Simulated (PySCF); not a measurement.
Gas-phase reaction: 2 ZnH₂ + 3 C₂H₆ → 2 ZnCH₃ + 4 CH₄

Method: PySCF energies plus ideal-gas RRHO corrections (1 bar). † marks an energy on the PBE0/def2-TZVP geometry and frequencies; other levels use their own. CCSD(T) freezes the core. 6-31G* has spherical d functions here. Open shells (unrestricted): ZnCH₃ (multiplicity 2); the rest are closed-shell singlets. B3LYP is the form with VWN-RPA correlation. Zn: all electrons, no relativistic terms. ZnH₂, ZnCH₃: computed as isolated molecules; such fragments, hydroxides, amides, oligomers or adducts are transient or little studied in the gas. CCSD(T) isn't extrapolated to the basis-set limit; its ΔH°(298 K) is 94.4 kJ in def2-SVP and 75.7 kJ in def2-TZVPP. The harmonic model lacks anharmonicity and excited electronic states, which grow with temperature; levels with a mode under 35 cm⁻¹ are left out. Internal rotation in C₂H₆ is treated as a harmonic vibration of one conformer, which makes the entropy rough.

```json
[
 {"level": "B3LYP/6-31G*", "ΔE electronic, kJ": "16", "ΔH°(298 K), kJ": "31", "ΔS°(298 K), J/K": "163", "ΔG°(1600 K), kJ": "-208"},
 {"level": "BLYP/def2-TZVP†", "ΔE electronic, kJ": "28", "ΔH°(298 K), kJ": "38", "ΔS°(298 K), J/K": "169", "ΔG°(1600 K), kJ": "-217"},
 {"level": "CCSD(T)/def2-TZVPP†", "ΔE electronic, kJ": "67", "ΔH°(298 K), kJ": "76", "ΔS°(298 K), J/K": "169", "ΔG°(1600 K), kJ": "-179"},
 {"level": "M06-2X/def2-TZVP†", "ΔE electronic, kJ": "30", "ΔH°(298 K), kJ": "39", "ΔS°(298 K), J/K": "169", "ΔG°(1600 K), kJ": "-216"},
 {"level": "PBE0/def2-QZVP†", "ΔE electronic, kJ": "62", "ΔH°(298 K), kJ": "71", "ΔS°(298 K), J/K": "169", "ΔG°(1600 K), kJ": "-184"},
 {"level": "PBE0/def2-SVP†", "ΔE electronic, kJ": "83", "ΔH°(298 K), kJ": "92", "ΔS°(298 K), J/K": "169", "ΔG°(1600 K), kJ": "-163"},
 {"level": "LDA/def2-TZVP†", "ΔE electronic, kJ": "121", "ΔH°(298 K), kJ": "130", "ΔS°(298 K), J/K": "169", "ΔG°(1600 K), kJ": "-125"}
]
```
ΔH° is lowest at B3LYP/6-31G* and highest at LDA/def2-TZVP†. No reference value is set beside these.
